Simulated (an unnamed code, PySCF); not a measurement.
This singlet lies 1.33 eV below the relaxed triplet at the level B3LYP-D3(BJ)/def2-TZVP (PySCF).

Calculation: B3LYP-D3(BJ)/def2-TZVP in the unnamed code. No frequencies were computed at this level.

Input for the unnamed code:
```yaml
crystal:
  periodic: [false, false, false]
  atoms:
    - { symbol: C, position_ang: [2.21723, 0.248388, -0.07258] }
    - { symbol: C, position_ang: [0.893436, 0.197789, -0.176532] }
    - { symbol: Ge, position_ang: [-0.211808, -1.023421, 0.978826] }
    - { symbol: C, position_ang: [-1.976685, -0.310122, 0.275913] }
    - { symbol: H, position_ang: [2.839959, 0.900072, -0.672799] }
    - { symbol: H, position_ang: [2.747741, -0.373337, 0.635623] }
    - { symbol: H, position_ang: [0.420596, 0.849178, -0.90859] }
    - { symbol: H, position_ang: [-2.042722, -0.472387, -0.80027] }
    - { symbol: H, position_ang: [-2.843418, -0.780217, 0.739208] }
    - { symbol: H, position_ang: [-2.044329, 0.764055, 0.449574] }
basis:
  gaussian: { orbitals: def2-tzvp }
hamiltonian:
  xc: b3lyp
  dispersion: d3bj
relax:
  max_steps: 150
```

Output:

```
Functional definition: B3LYP
1193 factors; their error is unknown
mean field evaluation 1: about -59713.5567 eV, gradient 7.9e1 eV
mean field evaluation 2: about -59679.7574 eV, gradient 1.2e2 eV
mean field evaluation 4: about -59727.7648 eV, gradient 1.2e1 eV
mean field evaluation 8: about -59728.0745 eV, gradient 1.6e-1 eV
mean field evaluation 16: about -59728.2769 eV, gradient 4.1e-3 eV
mean field -59728.27689798 eV, -2194.9736907205 hartree, gradient 2.5e-5 eV, S^2 0.000000; 0 other end points of the search recorded, 0 dependent functions left out
reference -59728.27716726 eV, -2194.9737006165 hartree; 28, 28 occupied and 149, 149 virtual orbitals, 1193 factors
relax step   1: F+E_penalty+E_count = -59728.65161594 eV  Δ(F+E_penalty+E_count) = +0.000e0 eV  max|allowed force component| = 5.011e-1 eV/Å  Δτ_max = 0.0000 Å  (31 SCF iters, accepted)
these checks for a lower state are left out or cut short: starts, cluster_reference, orbital_swaps, neighbouring_geometries, increment
1193 factors; their error is unknown
mean field -59728.29200214 eV, -2194.9742457881 hartree, gradient 1.2e-5 eV, S^2 0.000000; 0 other end points of the search recorded, 0 dependent functions left out
reference -59728.29227195 eV, -2194.9742557037 hartree; 28, 28 occupied and 149, 149 virtual orbitals, 1193 factors
relax step   2: F+E_penalty+E_count = -59728.66607244 eV  Δ(F+E_penalty+E_count) = -1.446e-2 eV  max|allowed force component| = 2.491e-1 eV/Å  Δτ_max = 0.0504 Å  (33 SCF iters, accepted)
these checks for a lower state are left out or cut short: starts, cluster_reference, orbital_swaps, neighbouring_geometries, increment
1193 factors; their error is unknown
mean field evaluation 32: about -59728.2938 eV, gradient 3.9e-3 eV
mean field -59728.29378041 eV, -2194.9743111384 hartree, gradient 7.9e-6 eV, S^2 0.000000; 0 other end points of the search recorded, 0 dependent functions left out
reference -59728.29404999 eV, -2194.9743210454 hartree; 28, 28 occupied and 149, 149 virtual orbitals, 1193 factors
relax step   3: F+E_penalty+E_count = -59728.66915280 eV  Δ(F+E_penalty+E_count) = -3.080e-3 eV  max|allowed force component| = 6.415e-2 eV/Å  Δτ_max = 0.0304 Å  (33 SCF iters, accepted)
these checks for a lower state are left out or cut short: starts, cluster_reference, orbital_swaps, neighbouring_geometries, increment
1193 factors; their error is unknown
mean field -59728.29371246 eV, -2194.9743086414 hartree, gradient 8.4e-6 eV, S^2 0.000000; 0 other end points of the search recorded, 0 dependent functions left out
reference -59728.29398206 eV, -2194.9743185488 hartree; 28, 28 occupied and 149, 149 virtual orbitals, 1193 factors
relax step   4: F+E_penalty+E_count = -59728.66917028 eV  Δ(F+E_penalty+E_count) = -1.748e-5 eV  max|allowed force component| = 9.740e-2 eV/Å  Δτ_max = 0.0155 Å  (32 SCF iters, accepted)
these checks for a lower state are left out or cut short: starts, cluster_reference, orbital_swaps, neighbouring_geometries, increment
1193 factors; their error is unknown
mean field -59728.29489273 eV, -2194.9743520154 hartree, gradient 8.4e-6 eV, S^2 0.000000; 0 other end points of the search recorded, 0 dependent functions left out
reference -59728.29516235 eV, -2194.9743619237 hartree; 28, 28 occupied and 149, 149 virtual orbitals, 1193 factors
relax step   5: F+E_penalty+E_count = -59728.67007234 eV  Δ(F+E_penalty+E_count) = -9.021e-4 eV  max|allowed force component| = 1.528e-2 eV/Å  Δτ_max = 0.0075 Å  (33 SCF iters, accepted)
these checks for a lower state are left out or cut short: starts, cluster_reference, orbital_swaps, neighbouring_geometries, increment
1193 factors; their error is unknown
mean field -59728.29510543 eV, -2194.9743598322 hartree, gradient 8.4e-6 eV, S^2 0.000000; 0 other end points of the search recorded, 0 dependent functions left out
reference -59728.29537506 eV, -2194.9743697409 hartree; 28, 28 occupied and 149, 149 virtual orbitals, 1193 factors
relax step   6: F+E_penalty+E_count = -59728.67021346 eV  Δ(F+E_penalty+E_count) = -1.411e-4 eV  max|allowed force component| = 9.108e-3 eV/Å  Δτ_max = 0.0066 Å  (33 SCF iters, accepted)
these checks for a lower state are left out or cut short: starts, cluster_reference, orbital_swaps, neighbouring_geometries, increment
1193 factors; their error is unknown
mean field -59728.29529869 eV, -2194.9743669341 hartree, gradient 8.4e-6 eV, S^2 0.000000; 0 other end points of the search recorded, 0 dependent functions left out
reference -59728.29556833 eV, -2194.9743768431 hartree; 28, 28 occupied and 149, 149 virtual orbitals, 1193 factors
relax step   7: F+E_penalty+E_count = -59728.67032975 eV  Δ(F+E_penalty+E_count) = -1.163e-4 eV  max|allowed force component| = 1.228e-2 eV/Å  Δτ_max = 0.0121 Å  (33 SCF iters, accepted)
these checks for a lower state are left out or cut short: starts, cluster_reference, orbital_swaps, neighbouring_geometries, increment
1193 factors; their error is unknown
mean field evaluation 64: about -59728.0940 eV, gradient 3.3e-3 eV
mean field -59728.29520841 eV, -2194.9743636166 hartree, gradient 7.9e-6 eV, S^2 0.000000; 0 other end points of the search recorded, 0 dependent functions left out
reference -59728.29547801 eV, -2194.9743735242 hartree; 28, 28 occupied and 149, 149 virtual orbitals, 1193 factors
relax step   8: F+E_penalty+E_count = -59728.67029577 eV  Δ(F+E_penalty+E_count) = +3.398e-5 eV  max|allowed force component| = 3.978e-2 eV/Å  Δτ_max = 0.0164 Å  (34 SCF iters, rejected (line search))
these checks for a lower state are left out or cut short: starts, cluster_reference, orbital_swaps, neighbouring_geometries, increment
1193 factors; their error is unknown
mean field -59728.29536282 eV, -2194.9743692910 hartree, gradient 8.4e-6 eV, S^2 0.000000; 0 other end points of the search recorded, 0 dependent functions left out
reference -59728.29563243 eV, -2194.9743791988 hartree; 28, 28 occupied and 149, 149 virtual orbitals, 1193 factors
relax step   9: F+E_penalty+E_count = -59728.67040604 eV  Δ(F+E_penalty+E_count) = -7.628e-5 eV  max|allowed force component| = 5.177e-3 eV/Å  Δτ_max = 0.0082 Å  (33 SCF iters, accepted)
these checks for a lower state are left out or cut short: starts, cluster_reference, orbital_swaps, neighbouring_geometries, increment
1193 factors; their error is unknown
mean field -59728.29551754 eV, -2194.9743749769 hartree, gradient 9.2e-6 eV, S^2 0.000000; 0 other end points of the search recorded, 0 dependent functions left out
reference -59728.29578714 eV, -2194.9743848845 hartree; 28, 28 occupied and 149, 149 virtual orbitals, 1193 factors
relax step  10: F+E_penalty+E_count = -59728.67049665 eV  Δ(F+E_penalty+E_count) = -9.061e-5 eV  max|allowed force component| = 9.973e-3 eV/Å  Δτ_max = 0.0259 Å  (33 SCF iters, accepted)
1193 factors; their error is unknown
mean field evaluation 96: about -59728.0922 eV, gradient 1.1e0 eV
mean field -59728.29551754 eV, -2194.9743749769 hartree, gradient 8.4e-6 eV, S^2 0.000000; 1 other end points of the search recorded, 0 dependent functions left out
reference -59728.29578714 eV, -2194.9743848845 hartree; 28, 28 occupied and 149, 149 virtual orbitals, 1193 factors
Total energy: -59728.67076625 eV, -2194.9881651125 hartree
Atom 0 at     2.221657     0.227469    -0.076374 Å, force    -0.009973     0.001360     0.003173 eV/Å
Atom 1 at     0.888790     0.259344    -0.176665 Å, force     0.006550     0.000969    -0.001292 eV/Å
Atom 2 at    -0.202847    -0.926193     0.982287 Å, force    -0.001204    -0.002204     0.002703 eV/Å
Atom 3 at    -1.990092    -0.327225     0.280093 Å, force     0.002294     0.000276     0.000015 eV/Å
Atom 4 at     2.877893     0.849493    -0.679614 Å, force    -0.004380    -0.001859     0.000538 eV/Å
Atom 5 at     2.717578    -0.434986     0.628118 Å, force     0.001056    -0.000731    -0.001900 eV/Å
Atom 6 at     0.442489     0.942240    -0.898510 Å, force     0.001844     0.000877    -0.001797 eV/Å
Atom 7 at    -2.035160    -0.508144    -0.798871 Å, force    -0.000729     0.001988     0.002150 eV/Å
Atom 8 at    -2.825251    -0.834721     0.760962 Å, force     0.005400     0.002238    -0.001796 eV/Å
Atom 9 at    -2.095056     0.752720     0.426947 Å, force    -0.000859    -0.002914    -0.001794 eV/Å
Dipole moment:     0.049428     0.124635    -0.124942 e Å
```

Cost: very roughly 60 core-seconds.
